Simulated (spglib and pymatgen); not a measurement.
CsTb(PO$_{3}$)$_{4}$: one structure

Data:

```xyz
36
Lattice="7.1106 0.0000 0.0000 0.0000 9.1729 0.0000 -1.5272 0.0000 8.6760" Properties=species:S:1:pos:R:3 pbc="T T T"
Cs     4.4910     6.1091     1.5070
Cs     1.0924     1.5227     7.1690
Tb     4.6334     4.5974     6.0506
Tb     0.9500     0.0110     2.6254
P      3.7372     1.2200     4.6824
P      1.8462     5.8064     3.9936
P     -0.1609     3.5866     3.2856
P      5.7444     8.1730     5.3904
P      1.0399     5.2744     6.7404
P      4.5436     0.6880     1.9356
P     -0.8343     7.1108     8.0808
P      6.4178     2.5244     0.5952
O      5.1307     6.8319     5.1440
O      0.4527     2.2455     3.5320
O      0.9465     4.7506     3.1746
O      4.6369     0.1642     5.5015
O      1.0515     6.1256     5.3618
O      4.5320     1.5392     3.3142
O      3.1416     5.1249     4.3094
O      2.4418     0.5384     4.3666
O      2.4347     4.8451     7.1013
O      3.1487     0.2587     1.5747
O     -0.8510     8.2602     6.9391
O      6.4344     3.6737     1.7369
O      0.4117     1.5337     0.8320
O      5.1717     6.1201     7.8440
O      0.8120     7.7896     0.7192
O      4.7715     3.2032     7.9568
O      5.8278     4.0847     4.1411
O     -0.2443     8.6711     4.5349
O      4.9518     1.8392     0.8728
O      0.6317     6.4256     7.8032
O      1.8621     7.0631     3.1841
O      3.7213     2.4767     5.4919
O      5.6456     8.8472     2.0250
O     -0.0622     4.2608     6.6510
```

Question: Reduce this cell to its standard setting and name the space group.

Answer: Monoclinic, point group 2, Pearson symbol mP36; the primitive cell holds 36 atoms. Sites, in one of the equivalent choices of origin:

Space group P2₁ (No. 4); a = 7.111 Å, b = 9.173 Å, c = 8.809 Å, α = γ = 90.00°, β = 99.98°

```csv
atom,site,symmetry,x,y,z
Cs,2a,1,0.3311,0.1660,0.8263
Tb,2a,1,0.1986,0.0012,0.3026
P,2a,1,0.6415,0.1330,0.5397
P,2a,1,0.0587,0.3910,0.3787
P,2a,1,0.6869,0.0750,0.2231
P,2a,1,0.9173,0.2752,0.0686
O,2a,1,0.1511,0.2448,0.4071
O,2a,1,0.2117,0.5179,0.3659
O,2a,1,0.7194,0.1678,0.3820
O,2a,1,0.4515,0.0587,0.5033
O,2a,1,0.4818,0.0282,0.1815
O,2a,1,0.9479,0.4005,0.2002
O,2a,1,0.0785,0.1672,0.0959
O,2a,1,0.1320,0.8492,0.0829
O,2a,1,0.0779,0.9453,0.5227
O,2a,1,0.7180,0.2005,0.1006
O,2a,1,0.3407,0.7700,0.3670
O,2a,1,0.1559,0.4645,0.7666
```

Structure: Materials Project mp-17128, relaxed with DFT. By spglib and pymatgen, symprec 0.01 Å.
